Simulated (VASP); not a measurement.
# Li2SnF6 (P-31m): formation energy of the defect Li_i (6-fold void), part 5 of 8

Aim: the formation energy and local structure of the defect Li_i (6-fold void) in Li2SnF6 (P-31m). The start is a computed cell from the Materials Project.

VASP 6.6.1, plane waves and PAW; the level of theory is named at each step.

So far. Step 5 (Reference Li): The run ended after 3 ionic steps, 0.001 eV below its first step, once forces and stress met EDIFFG = -0.02. Step 5 (Reference Li): Energy at zero smearing: -1.96125 eV.

**6. The defect cell, spin collinear, charge 0 (continued)**

Level of this step: PBEsol, spin-polarised, with small moments to start from; plane waves and PAW (Li, Sn, F) (VASP).

From OUTCAR (step 6):

```text
   k-points           NKPTS =      4   k-points in BZ     NKDIM =      4   number of bands    NBANDS=    243

   NELECT =     385.0000    total number of electrons

 E-fermi :   3.5566

 spin component 1
 k-point     1 :       0.0000    0.0000    0.0000
  band No.  band energies     occupation
    ...
    189      -1.3785      1.00000
    190      -1.2991      1.00000
    191      -1.2193      1.00000
    192      -1.1844      1.00000
    193       3.3542      1.00000
    194       4.0826      0.00000
    195       4.6302      0.00000
    196       4.6834      0.00000
    197       4.8502      0.00000
    198       4.9200      0.00000
    ...

 k-point     2 :       0.5000    0.0000    0.0000
  band No.  band energies     occupation
    ...
    189      -1.3866      1.00000
    190      -1.3069      1.00000
    191      -1.2277      1.00000
    192      -1.1873      1.00000
    193       3.5376      0.70405
    194       4.2136      0.00000
    195       4.3874      0.00000
    196       4.7313      0.00000
    197       4.7575      0.00000
    198       4.8409      0.00000
    ...

  Total      -44.4306186    -44.3168074    -46.1391926     -0.3602201     -0.0301722     -0.0055552
  in kB      -91.9734667    -91.7378721    -95.5102951     -0.7456725     -0.0624579     -0.0114994
  external PRESSURE =     -93.0738780 kB  Pullay stress =       0.0000000 kB

 POSITION                                       TOTAL-FORCE (eV/Angst)
 -----------------------------------------------------------------------------------
      2.45066      1.43008      2.24153        -0.005850      0.003395     -0.001760
      0.01271      2.82416      2.55990        -0.002373     -0.006448     -0.020937
      2.46951      1.39810      6.87728         0.003802      0.004671     -0.011203
     -0.01243      2.82172      6.57832         0.002470     -0.001945      0.021184
     -0.00750      5.72066      2.27673         0.003597     -0.002840      0.014194
     -2.46540      7.15115      2.29385        -0.000082      0.002629      0.000719
      0.00443      5.72002      6.86056         0.001360     -0.005774     -0.017385
     -2.46030      7.17326      6.84948        -0.001287     -0.001817     -0.000315
      7.42148      1.39872      2.26065        -0.007987      0.009000      0.012539
      4.94190      2.82441      2.30507         0.001052      0.004639      0.001438
      7.44160      1.42988      6.89562         0.003644      0.006275     -0.000612
      4.94735      2.82397      6.83256         0.002863      0.005054     -0.005283
      4.95417      5.72185      2.33938        -0.004952     -0.011257     -0.002625
      2.45970      7.17462      2.28696        -0.003346     -0.016094      0.002246
      4.93598      5.72287      6.79988        -0.002808     -0.010322     -0.003988
      2.46345      7.15299      6.84404        -0.000249     -0.004771     -0.001862
     -0.00007      2.81456      0.00274        -0.002362      0.015731     -0.000884
      4.94461      8.43015      0.00280         0.001632     -0.007367     -0.014422
      4.94520      8.53630      4.56882         0.010078      0.010226      0.001710
      7.32942      4.34397      0.00296         0.007120     -0.009754      0.012967
      7.39706      4.29310      4.56951         0.015059     -0.010592      0.004530
      0.00023      8.56605      0.00081        -0.001435     -0.004250     -0.001078
      4.94559      0.00048      4.56794        -0.004159      0.017134      0.012663
      2.55965      4.34282      9.13244         0.019524      0.002021      0.002569
[...]
-----------------------------------------------------------------------------------
    total drift:                                0.000533     -0.007248      0.009734

  FREE ENERGIE OF THE ION-ELECTRON SYSTEM (eV)
  ---------------------------------------------------
  free  energy   TOTEN  =      -362.4546318900 eV

  energy  without entropy=     -362.4446837655  energy(sigma->0) =     -362.44965783

 magnetization (x)
# of ion       s       p       d       tot
------------------------------------------
    1        0.000   0.000   0.000   0.000
    2        0.000   0.000   0.000   0.001
    3        0.000   0.001   0.000   0.001
    4        0.000   0.000   0.000   0.001
    5       -0.000   0.000   0.000  -0.000
    6        0.000   0.000   0.000   0.001
    7       -0.000   0.000   0.000  -0.000
    8        0.000   0.000   0.000   0.001
    9        0.000   0.001   0.000   0.001
   10       -0.000   0.000   0.000  -0.000
   11        0.000   0.000   0.000   0.000
   12       -0.000   0.000   0.000  -0.000
   13        0.000   0.000   0.000   0.001
   14        0.000   0.000   0.000   0.001
   15        0.000   0.000   0.000   0.001
   16        0.000   0.000   0.000   0.001
   17        0.000  -0.000   0.000  -0.000
   18        0.219   0.005  -0.000   0.224
   19        0.002   0.000  -0.000   0.002
   20       -0.001   0.000  -0.000  -0.001
   21       -0.000   0.000   0.000  -0.000
   22       -0.001   0.000  -0.000  -0.001
   23       -0.001   0.000   0.000  -0.000
[...]
--------------------------------------------------
tot          0.246   0.215  -0.000   0.461

[... 4 parts as in an earlier step ...]

[... 11 further parts left out ...]
```

The steps of the relaxation (22 of 36):

| step | energy less that of the first step (eV) | largest force (eV/Å) |
| --- | --- | --- |
| 1 | 0.0000 | 3.7742 |
| 3 | -0.6484 | 1.3148 |
| 4 | -0.9292 | 0.6413 |
| 6 | -1.0604 | 0.3314 |
| 8 | -1.1094 | 0.2616 |
| 9 | -1.1136 | 0.3020 |
| 11 | -1.1366 | 0.2487 |
| 13 | -1.1571 | 0.1995 |
| 14 | -1.1657 | 0.1192 |
| 16 | -1.1718 | 0.0671 |
| 18 | -1.1769 | 0.0994 |
| 19 | -1.1769 | 0.1087 |
| 21 | -1.1888 | 0.2210 |
| 23 | -1.1952 | 0.1499 |
| 24 | -1.1940 | 0.1480 |
| 26 | -1.1997 | 0.1192 |
| 28 | -1.2061 | 0.1762 |
| 29 | -1.2089 | 0.0759 |
| 31 | -1.2126 | 0.0940 |
| 33 | -1.2172 | 0.0816 |
| 34 | -1.2179 | 0.0728 |
| 36 | -1.2187 | 0.0273 |

The atoms that moved most (Å):

| atom | dx | dy | dz | length |
| --- | --- | --- | --- | --- |
| Li4 | 0.018 | -0.027 | -0.268 | 0.270 |
| Li2 | 0.010 | -0.015 | 0.265 | 0.266 |
| F42 | 0.071 | -0.135 | 0.080 | 0.172 |
| F69 | -0.075 | -0.135 | -0.075 | 0.172 |
| Sn18 | -0.040 | -0.164 | 0.024 | 0.171 |
| F61 | 0.127 | 0.108 | -0.005 | 0.167 |
| F26 | -0.014 | 0.141 | 0.016 | 0.143 |
| Sn20 | -0.076 | 0.096 | -0.049 | 0.132 |

This step gave:

```yaml
electronic_cycles: 226
electrons: 385
free_energy_toten: -362.4546 eV
energy_at_zero_smearing: -362.4497 eV
fermi_energy: 3.557 eV
moment_of_the_cell_from_the_last_line_of_the_log: 0.5107 μB
```

Spin moment in the PAW sphere by element, in μB:

| element | atoms | mean | spread (r.m.s.) | least | largest |
| --- | --- | --- | --- | --- | --- |
| Li | 17 | 0.001 | 0.000 | 0.000 | 0.001 |
| Sn | 8 | 0.028 | 0.074 | -0.001 | 0.224 |
| F | 48 | 0.005 | 0.012 | 0.000 | 0.040 |

The atoms nearest the centre:

| atom | distance (Å) | spin moment in the PAW sphere (μB) |
| --- | --- | --- |
| Li17 | 0.04 | 0.000 |
| F61 | 1.93 | 0.033 |
| F26 | 1.93 | 0.033 |
| F33 | 1.96 | 0.000 |
| F30 | 1.97 | 0.000 |
| F47 | 1.97 | 0.000 |
| F28 | 1.97 | 0.000 |
| Li4 | 2.56 | 0.001 |
| Li2 | 2.56 | 0.001 |
| Sn24 | 2.96 | -0.001 |
| Sn20 | 2.96 | -0.001 |
| Sn18 | 2.99 | 0.224 |
| F49 | 3.48 | 0.000 |
| F38 | 3.48 | 0.000 |

Spin density in the ac plane at fractional y = 0.333, through the centre, with atoms of Li and F within 0.45 Å of it.

Values in units of 1e-4 e/Å³, 13 rows by 16 columns, each cell a mean:
```
-0.7  2.0  0.2  0.4  0.6  2.1 -0.1 -0.2 -0.2 -0.1 -0.1  0.0  0.1  0.9  0.5  0.9
 0.4  7.4  2.5  2.5  1.2  3.1 -0.5  0.0 -0.2 -0.1 -0.1  0.1  1.1  7.4  2.7  3.7
 5.3  7.6  4.2  1.0  0.0 -0.1  0.0 -0.1 -0.2 -0.1 -0.1  0.0  0.0 -0.1  0.0  1.1
 0.8  1.4  0.8  0.8 -0.1 -0.1 -0.1  0.0  0.1  0.0 -0.1 -0.1 -0.2 -0.2 -0.1  0.2
 2.4  0.1  0.2  0.2 -0.1 -0.1 -0.1  0.0  0.7  0.1 -0.1 -0.1 -0.2 -0.2  0.0 -0.7
-1.4  0.0  0.0  0.0  0.1  0.1  0.0 -0.1 -0.3 -0.1 -0.1 -0.1 -0.2 -0.3  0.0 -0.9
 0.2  0.1  0.0  0.0  0.1  0.2  0.2 -0.1 -0.2 -0.1 -0.1 -0.1 -0.1 -0.1 -0.1  0.1
 0.1  0.0 -0.1 -0.1  0.2 -2.3 -1.7 -0.1 -0.2 -0.2 -0.1 -0.1  0.0 -0.5 -0.2  0.0
-0.1 -0.1  0.8  0.3  0.4  2.9  0.4 -0.1 -0.2 -0.2 -0.1 -0.1  0.2  1.0  0.0  0.0
-0.1  0.0  0.7  2.2  3.6  1.7  0.3 -0.1 -0.2 -0.1  0.0  0.0 -0.1 -0.1 -0.1  0.0
-1.6  0.2  2.1  6.8  9.0  4.9  0.9  1.6  2.0  0.5  0.0  0.0 -0.7  0.1  0.4  0.9
 7.5  0.6 -2.9  1.5  5.0  3.3  0.6  4.0  2.5  0.6  0.0 -0.1 -0.2 -1.7  1.3  0.5
 0.5  0.0 -0.1  0.1  0.7  0.7  0.1 -0.2 -0.1  0.0 -0.1 -0.1 -0.1 -0.3 -0.3  0.0
```
Columns run along a (9.9 Å), rows up along c (9.1 Å). Atoms in or near the plane, at fractional coordinates: Li at (0.17, 0.28), Li at (0.16, 0.72), Li at (0.66, 0.25), Li at (0.67, 0.75), Li at (0.16, 0.00), F at (0.34, 0.38), F at (0.01, 0.12), F at (0.33, 0.88), F at (0.00, 0.62), F at (0.84, 0.37), F at (0.50, 0.13), F at (0.84, 0.87), F at (0.50, 0.63).

Valence density in the ac plane at fractional y = 0.333, through the centre, with atoms of Li and F within 0.45 Å of it. It is the smooth field of the valence electrons, not physical close to the nuclei.

Ten steps, logarithmic in the rise over the least value, from '0' (0 e/Å³) to '9' (13 e/Å³), each cell a mean:
```
000000001244421000000000013443210
000000012578742000000000136886310
001010013699852000000000247997420
000000012578742000000000136886310
000000001244321000000000023553200
110000000111110111100000001111101
332100000000002344310000000000123
874200000000013688631000000000257
985200000000024899731000000001369
874200000000013688631000000001258
542100000000012344310000000000134
210000000011111111100000000111111
000000000234321000000000012333210
000000002478752100000000125775310
000000002589963100000000137997420
000000002478852100000000136897410
000000001245431000000000024554210
110000000011110111100000001121101
432100000000001344310000000000123
774200000000013688631000000000146
996310010000024799742000000000258
885210000000013688631000000001247
553100000000012355320000000000134
221000000011111121100000000111112
```
Columns run along a (9.9 Å), rows up along c (9.1 Å). Atoms in or near the plane, at fractional coordinates: Li at (0.17, 0.28), Li at (0.16, 0.72), Li at (0.66, 0.25), Li at (0.67, 0.75), Li at (0.16, 0.00), F at (0.34, 0.38), F at (0.01, 0.12), F at (0.33, 0.88), F at (0.00, 0.62), F at (0.84, 0.37), F at (0.50, 0.13), F at (0.84, 0.87), F at (0.50, 0.63).

The run ended after 36 ionic steps, 1.219 eV below its first step, once the forces on the free atoms met EDIFFG = -0.03.

After the relaxation Li lies 0.04 Å from the centre of its site, and its nearest atoms are 6 F at 1.90 to 2.00 Å.

Levels at the Fermi energy are partly filled: the carrier is shared among close levels or spread over a band.

**7. Partial density of one level, spin collinear, charge 0**

Band 193 lies 4.65 eV above the host's valence-band top and is filled at this k-point in the spin channel listed (the density written holds both channels); by the alignment of the summary it is the level farthest from both edges.

INCAR

```
SYSTEM = Li17Sn8F48
PREC = Normal
ENCUT = 400
EDIFF = 1E-05
NELM = 120
ISMEAR = 0
SIGMA = 0.05
LREAL = Auto
ALGO = Fast
GGA = PS
NBANDS = 243
ISPIN = 2
MAGMOM = 0 0 0 0 0 0 0 0 0 0 0 0 0 0 0 0 0.6 0 0 0 0 0 0 0 0 0.6 0 0.6 0 0.6 0 0 0 0 0 0 0 0 0 0 0 0 0 0 0 0 0 0 0 0 0 0 0 0 0 0 0 0 0 0 0 0 0 0 0 0 0 0 0 0 0 0 0
LWAVE = .FALSE.
LCHARG = .FALSE.
ISYM = 0
ISTART = 1
LPARD = .TRUE.
IBAND = 193
KPUSE = 1
LSEPB = .FALSE.
LSEPK = .FALSE.
```

POSCAR

```
Li17Sn8F48
1.0
    9.8913460300     -0.0000000008      0.0000000000
   -4.9456731164      8.5661570266      0.0000000000
    0.0000000000      0.0000000000      9.1345879076
Li Sn F
17 8 48
Direct
    0.3312307282      0.1669450089      0.2453889723
    0.1661290226      0.3296878615      0.2802421773
    0.3312693479      0.1632118556      0.7528838795
    0.1634448614      0.3294031210      0.7201546740
    0.3331529950      0.6678214561      0.2492424941
    0.1681590699      0.8348144762      0.2511167077
    0.3343206485      0.6677461381      0.7510527711
    0.1699651707      0.8373947919      0.7498399721
    0.8319424375      0.1632848071      0.2474821550
    0.6644775336      0.3297173978      0.2523450889
    0.8357955850      0.1669220657      0.7548912424
    0.6650024727      0.3296659791      0.7479881256
    0.8348390158      0.6679594680      0.2561009512
    0.6674490180      0.8375537091      0.2503626750
    0.8330591784      0.6680788726      0.7444103623
    0.6665657777      0.8350292313      0.7492443081
    0.1642765999      0.3285668969      0.0003002487
    0.9919539121      0.9841233207      0.0003060783
    0.9982091848      0.9965149735      0.5001671322
    0.9945475386      0.5071077995      0.0003245510
    0.9984167104      0.5011701019      0.5002425507
    0.5000166457      0.9999875643      0.0000891108
    0.5000197190      0.0000562477      0.5000710594
    0.5122631558      0.5069737749      0.9997645392
    0.5026484701      0.5012582662      0.5000422235
    0.1657972011      0.1781479613      0.1287422301
    0.3380210951      0.3354497004      0.3754136002
    0.3346450292      0.4950044413      0.1210668297
    0.1626818840      0.0016635322      0.3704512539
    0.0078850059      0.3427669231      0.1223188189
    0.4993439905      0.1641193695      0.3734249632
    0.1662127015      0.1633817656      0.6226145580
    0.3345812407      0.3425537888      0.8780755465
    0.3361708439      0.5010338933      0.6250131952
    0.1710913028      0.9993988747      0.8675450156
    0.9973886465      0.3353197387      0.6247551329
    0.5010640565      0.1649943687      0.8734018629
    0.1641268716      0.6638635473      0.1269142579
    0.3354873702      0.8350972139      0.3736976233
    0.3364620788      0.0010991677      0.1270747812
    0.1648925827      0.5013440556      0.3753003766
    0.9992723031      0.8203751692      0.1355828519
    0.4980928445      0.6604264065      0.3694734152
    0.1620402761      0.6604107251      0.6309572259
    0.3366049699      0.8341768137      0.8734814486
    0.3364097641      0.0003073629      0.6261753989
    0.1601909260      0.4947131284      0.8792693157
    0.0011238957      0.8332970546      0.6245660256
    0.4990480783      0.6635172077      0.8732554357
    0.6638476818      0.1649339756      0.1268095062
    0.8390694042      0.3374119904      0.3697217062
    0.8298858641      0.4978820324      0.1294866492
    0.6637318190      0.0001194507      0.3739885780
    0.5030291444      0.3386464454      0.1264114805
    0.9972233972      0.1634633309      0.3778456563
    0.6648712990      0.1641960102      0.6266966662
    0.8354954108      0.3384930875      0.8740237151
    0.8329143815      0.4983122614      0.6262448322
    0.6649856394      0.0012774223      0.8733033302
    0.4981713782      0.3375399326      0.6306627656
    0.0127776539      0.1782326614      0.8716483394
    0.6686897603      0.6686341277      0.1300910412
    0.8319577912      0.8332034459      0.3758699689
    0.8282447131      0.9994625004      0.1331404067
    0.6654220386      0.4985067830      0.3740564724
    0.4973236906      0.8340591963      0.1266685682
    0.0014190226      0.6659167597      0.3749572156
    0.6642680494      0.6659241394      0.6254719389
    0.8206332011      0.8204016353      0.8649640825
    0.8388485975      0.0016108259      0.6298472798
    0.6680170421      0.4980111354      0.8706945848
    0.4996190542      0.8353197429      0.6267293144
    0.9996777782      0.6689052313      0.8702576974
```

KPOINTS

```
Automatic mesh
0
Gamma
2 2 1
0 0 0
```

Potentials, in the order of the species: Li, Sn and F (PBE family, release 64).

The run starts from files that an earlier step left in the folder.

Launch:

```console
$ export OMP_NUM_THREADS=5
$ mpirun -np 1 vasp_std
```

Log:

```text
[banner, memory and clock lines left out]
running    1 mpi-ranks, on    1 nodes
 distrk:  each k-point on    1 cores,    1 groups
 distr:  one band on    1 cores,    1 groups
 Offloading initialized ...    1 GPUs detected
 POSCAR found type information on POSCAR LiSnF
 POSCAR found :  3 types and      73 ions
|                                                                             |
|               ----> ADVICE to this user running VASP <----                  |
|                                                                             |
|     You enforced a specific xc type in the INCAR file but a different       |
|     [... a line on the potential file left out ...]
|     I HOPE YOU KNOW WHAT YOU ARE DOING!                                     |
|                                                                             |

 LDA part: xc-table for (Slater+PW92), standard interpolation
 found WAVECAR, reading the header
 POSCAR, INCAR and KPOINTS ok, starting setup
 FFT: planning ... GRIDC
 FFT: planning ... GRID_SOFT
 FFT: planning ... GRID
 reading WAVECAR
 the WAVECAR file was read successfully
Calculating partial charge density.
NBMOD not found, set to   1
Use   1 KPOINTS:            1

*****************************************************
* Parameters from pardens
*****************************************************

NBMOD is set to   1
Selected bands:   193
Selected     1 kpoints to calculate charge density.
Selected k-points:     1
Calculating partial charge density only with a part of the kpoint set.
This may change the weights of the k-points.
So I hope you know, what you are doing.
k-point no.    1; bands inside the range    1
 193
Finished calculating partial charge density.
VASP will stop now.
```

Run time: 8.4 s. Hardware: 1 × NVIDIA H100 80GB HBM3, 81559 MiB with 1 MPI rank of AMD EPYC 7R13 (Zen 3), card shared with another run, shared host.

OUTCAR, selected parts (step 7):

```text
   NELECT =     385.0000    total number of electrons

[... 5 parts as in an earlier step ...]

[... 2 further parts left out ...]
```

Partial charge density in the ac plane at fractional y = 0.329, through the centre, with atoms of Li and F within 0.45 Å of it. It is the smooth field of the valence electrons, not physical close to the nuclei.

Values in units of 1e-2 Å⁻³, 13 rows by 16 columns, each cell a mean:
```
0.1 0.1 0.1 0.0 0.0 0.5 0.2 0.1 0.1 0.1 0.1 0.1 0.0 0.5 0.2 0.2
0.2 0.3 0.2 0.2 0.1 0.8 0.3 0.1 0.1 0.1 0.1 0.1 0.1 1.3 0.4 0.1
0.3 0.3 0.2 0.1 0.1 0.1 0.0 0.1 0.1 0.1 0.0 0.1 0.1 0.1 0.0 0.1
0.1 0.1 0.1 0.1 0.1 0.1 0.0 0.0 0.1 0.1 0.0 0.0 0.1 0.1 0.0 0.0
0.4 0.0 0.0 0.0 0.0 0.1 0.0 0.5 0.5 0.0 0.0 0.0 0.1 0.1 0.0 0.5
0.2 0.0 0.0 0.0 0.1 0.1 0.1 0.2 0.2 0.0 0.0 0.0 0.0 0.1 0.1 0.2
0.1 0.0 0.0 0.0 0.0 0.0 0.1 0.1 0.1 0.0 0.0 0.0 0.0 0.0 0.1 0.1
0.1 0.0 0.0 0.0 0.0 0.6 0.3 0.1 0.1 0.0 0.0 0.0 0.0 0.7 0.3 0.1
0.1 0.0 0.1 0.0 0.0 0.1 0.1 0.0 0.1 0.1 0.0 0.0 0.1 0.2 0.1 0.0
0.1 0.1 0.1 0.1 0.2 0.1 0.1 0.1 0.1 0.1 0.0 0.0 0.1 0.1 0.0 0.0
0.2 0.1 0.2 0.3 0.4 0.2 0.1 0.1 0.3 0.1 0.1 0.1 0.1 0.1 0.0 0.1
1.0 0.0 0.1 0.2 0.2 0.2 0.1 0.9 1.1 0.0 0.1 0.1 0.1 0.1 0.1 0.5
0.1 0.0 0.0 0.0 0.1 0.1 0.1 0.1 0.1 0.0 0.1 0.1 0.1 0.1 0.1 0.1
```
Columns run along a (9.9 Å), rows up along c (9.1 Å). Atoms in or near the plane, at fractional coordinates: Li at (0.17, 0.28), Li at (0.16, 0.72), Li at (0.66, 0.25), Li at (0.67, 0.75), Li at (0.16, 0.00), F at (0.34, 0.38), F at (0.01, 0.12), F at (0.33, 0.88), F at (0.00, 0.62), F at (0.84, 0.37), F at (0.50, 0.13), F at (0.84, 0.87), F at (0.50, 0.63).

(Continued in part 6 of 8.)

[Lines on the potential files, build, host, timing and source positions are cut from VASP's logs without a mark.]

[Logs are printed without paths, hosts, clocks, repeated set-up lines and the standing remarks that a program may print on its own settings, such as how far it seeks lower states.]

[Hosts, paths, dates, database ids (printed as entryN), source tags and the programs' standing remarks are cut or masked in the printed files.]

[In band tables of VASP the shares of atoms and orbitals are scaled to a sum of 1 inside the atoms' spheres.]

[Runs that stopped without an error message from VASP are left out.]
